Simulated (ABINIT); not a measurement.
Band structure of CaH2 (P1, 6 atoms in the cell).

```
CELL_PARAMETERS angstrom
      1.88982    -3.32855     0.00000
      1.88982     3.32855     0.00000
      0.00000     0.00000     5.34597
ATOMIC_POSITIONS crystal
  Ca 0.15217 0.82757 0.75064
  Ca 0.84069 0.17797 0.25862
  H  0.82382 0.16392 0.75223
  H  0.18655 0.82519 0.25397
  H  0.50249 0.50060 0.49170
  H  0.49429 0.50475 0.99283
```

Level of theory: LDA (PW92), norm-conserving pseudopotentials (PseudoDojo nc-sr-04 LDA standard) (plane waves; ABINIT 10.0.3).

Settings: pseudos = [Ca.upf, H.upf]; ecut = 37 Ha; occopt = 1; ngkpt = 5 5 3; nshiftk = 1; shiftk = 0 0 0; potentials = PseudoDojo nc-sr-04 LDA standard; kptopt = 1; nstep = 100; tolvrs1 = 1e-10; diemac = 9; ndtset = 2; getden2 = 1.

The starting cell comes from a database of computed structures (which also holds hypothetical and non-ambient phases and stackings), without a prior relaxation at this level. Its atoms were displaced at random from the sites of space group no. 63.

**Question.** Predict the gap along the standard path and the places of the band edges.

**Answer.** The gap along the path is 0.29 eV, from Γ to A; the smallest direct gap on it is 1.94 eV.

Levels in eV from the top of the valence band on the SCF mesh, bands 9 to 15:
```tsv
point	9	10	11	12	13	14	15
Γ	-7.61	-4.54	-2.76	0.00	1.98	2.18	2.77
X	-4.37	-4.15	-4.09	-2.94	1.59	1.74	2.83
S	-4.70	-4.57	-3.67	-2.91	1.79	1.97	2.39
R	-4.04	-3.98	-3.90	-3.77	1.24	1.34	2.82
A	-3.82	-3.79	-3.73	-3.64	0.29	0.29	3.43
Z	-6.39	-6.34	-1.01	-0.93	1.93	1.95	2.06
Y	-4.75	-4.63	-3.76	-2.95	1.82	2.05	2.38
X1	-4.37	-4.15	-4.09	-2.94	1.59	1.74	2.83
A1	-3.82	-3.79	-3.73	-3.64	0.29	0.29	3.43
T	-4.07	-4.06	-3.97	-3.83	1.27	1.38	2.93
```
